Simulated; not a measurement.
DFT, PBE, plane waves, the program's default PAW files: CdTe, atoms displaced (from the phase in space group 186, mp-12779), 4 atoms. Basis and mesh were picked for this test and aren't claimed converged.

```
Quantity                                                  Result
------------------------------  --------------------------------
cell                            4.63, 4.63, 7.60 Å; 90, 90, 120°
distance to the nearest atom                      2.80 to 2.84 Å
task                                                single point
k mesh                                                     6×6×4
hamiltonian.xc                                               pbe
kind of files                                                paw
scf.occupations.method                               fermi_dirac
scf.occupations.width                                    0.05 eV
output.forces                                               true
binding of workers (--pin)                                   off
k-point pools (--kpoint-pools)                                 1
memory maximum (--max-ram)                                  8GiB
accuracy                                        medium (default)
basis.precision                                   auto (default)
basis.xc_grid                                        2 (default)
scf.eigensolver.kind                              auto (default)
scf.mixing.algorithm                              auto (default)
scf.mixing.preconditioner                         auto (default)
scf.convergence.dr2_threshold              1.41338e-07 (default)
scf.lower_state_search                           light (default)
k-points after symmetry                                       76
bands at the start                                            41
electrons                                                     72
plane waves at Γ                                            2779
cutoff (eV)                                                  420
FFT grid                                                32×32×54
symmetry operations                                            1
```

One run each. The counts of a restarted run leave out the earlier run.

All on 4 threads. Base settings, kept where nothing else is said: earlier_run = none (default) (scf.initial_density.chi_scale, scf.initial_density.normalization, checkpoint.read, checkpoint.density_extrapolation, kpoints.initial_grid not set). The settings tried:
- checkpoint.read = first.ck, earlier_run = first_atom_moved_ang=0 orbitals_saved=false hamiltonian.xc=lda
- checkpoint.read = first.ck, earlier_run = first_atom_moved_ang=0.03 orbitals_saved=false
- checkpoint.read = first.ck, earlier_run = first_atom_moved_ang=0 orbitals_saved=true scf.convergence.dr2_threshold=0.001
- scf.initial_density.chi_scale = 0.1
- checkpoint.read = first.ck, earlier_run = first_atom_moved_ang=0.03 orbitals_saved=true, checkpoint.density_extrapolation = none
- kpoints.initial_grid = auto
- the base settings
- checkpoint.read = first.ck, earlier_run = first_atom_moved_ang=0 orbitals_saved=false kpoints.mp_grid.grid=3×3×2
- checkpoint.read = first.ck, earlier_run = first_atom_moved_ang=0.3 orbitals_saved=false
- checkpoint.read = first.ck, earlier_run = first_atom_moved_ang=0.1 orbitals_saved=false, checkpoint.density_extrapolation = follow_atoms
- checkpoint.read = first.ck, earlier_run = first_atom_moved_ang=0.1 orbitals_saved=false, checkpoint.density_extrapolation = none
- checkpoint.read = first.ck, earlier_run = first_atom_moved_ang=0.1 orbitals_saved=false
- scf.initial_density.chi_scale = 0, scf.initial_density.normalization = cell
- checkpoint.read = first.ck, earlier_run = first_atom_moved_ang=0 orbitals_saved=false scf.convergence.dr2_threshold=0.001

Problem. Predict which of these converge in the fewest SCF iterations (all cycles of the run, searches included).

Solution. Fewest SCF iterations (all cycles of the run, searches included), with those close behind: checkpoint.read = first.ck, earlier_run = first_atom_moved_ang=0 orbitals_saved=false scf.convergence.dr2_threshold=0.001 (3); checkpoint.read = first.ck, earlier_run = first_atom_moved_ang=0 orbitals_saved=true scf.convergence.dr2_threshold=0.001 (3); checkpoint.read = first.ck, earlier_run = first_atom_moved_ang=0.03 orbitals_saved=false (6). Most among those that reach the base run's result: kpoints.initial_grid = auto (14); checkpoint.read = first.ck, earlier_run = first_atom_moved_ang=0.1 orbitals_saved=false, checkpoint.density_extrapolation = none (11). All converged.

```json
[
 {"setting": "checkpoint.read = first.ck, earlier_run = first_atom_moved_ang=0 orbitals_saved=false scf.convergence.dr2_threshold=0.001", "SCF iterations (all cycles of the run, searches included)": "3", "applications of H to a band": "37347", "end": "converged"},
 {"setting": "checkpoint.read = first.ck, earlier_run = first_atom_moved_ang=0 orbitals_saved=true scf.convergence.dr2_threshold=0.001", "SCF iterations (all cycles of the run, searches included)": "3", "applications of H to a band": "25969", "end": "converged"},
 {"setting": "checkpoint.read = first.ck, earlier_run = first_atom_moved_ang=0.03 orbitals_saved=false", "SCF iterations (all cycles of the run, searches included)": "6", "applications of H to a band": "51150", "end": "converged"},
 {"setting": "the base settings", "SCF iterations (all cycles of the run, searches included)": "7", "applications of H to a band": "47063", "end": "converged"},
 {"setting": "checkpoint.read = first.ck, earlier_run = first_atom_moved_ang=0.1 orbitals_saved=false", "SCF iterations (all cycles of the run, searches included)": "7", "applications of H to a band": "54099", "end": "converged"},
 {"setting": "checkpoint.read = first.ck, earlier_run = first_atom_moved_ang=0.1 orbitals_saved=false, checkpoint.density_extrapolation = follow_atoms", "SCF iterations (all cycles of the run, searches included)": "7", "applications of H to a band": "54099", "end": "converged"},
 {"setting": "checkpoint.read = first.ck, earlier_run = first_atom_moved_ang=0 orbitals_saved=false hamiltonian.xc=lda", "SCF iterations (all cycles of the run, searches included)": "7", "applications of H to a band": "51416", "end": "converged"},
 {"setting": "checkpoint.read = first.ck, earlier_run = first_atom_moved_ang=0 orbitals_saved=false kpoints.mp_grid.grid=3×3×2", "SCF iterations (all cycles of the run, searches included)": "7", "applications of H to a band": "51339", "end": "converged"},
 {"setting": "scf.initial_density.chi_scale = 0.1", "SCF iterations (all cycles of the run, searches included)": "8", "applications of H to a band": "51283", "end": "converged"},
 {"setting": "scf.initial_density.chi_scale = 0, scf.initial_density.normalization = cell", "SCF iterations (all cycles of the run, searches included)": "8", "applications of H to a band": "53490", "end": "converged"},
 {"setting": "checkpoint.read = first.ck, earlier_run = first_atom_moved_ang=0.3 orbitals_saved=false", "SCF iterations (all cycles of the run, searches included)": "8", "applications of H to a band": "57158", "end": "converged"},
 {"setting": "checkpoint.read = first.ck, earlier_run = first_atom_moved_ang=0.03 orbitals_saved=true, checkpoint.density_extrapolation = none", "SCF iterations (all cycles of the run, searches included)": "10", "applications of H to a band": "70221", "end": "converged"},
 {"setting": "checkpoint.read = first.ck, earlier_run = first_atom_moved_ang=0.1 orbitals_saved=false, checkpoint.density_extrapolation = none", "SCF iterations (all cycles of the run, searches included)": "11", "applications of H to a band": "103880", "end": "converged"},
 {"setting": "kpoints.initial_grid = auto", "SCF iterations (all cycles of the run, searches included)": "14", "applications of H to a band": "57580", "end": "converged"}
]
```

Keys are those of the program.
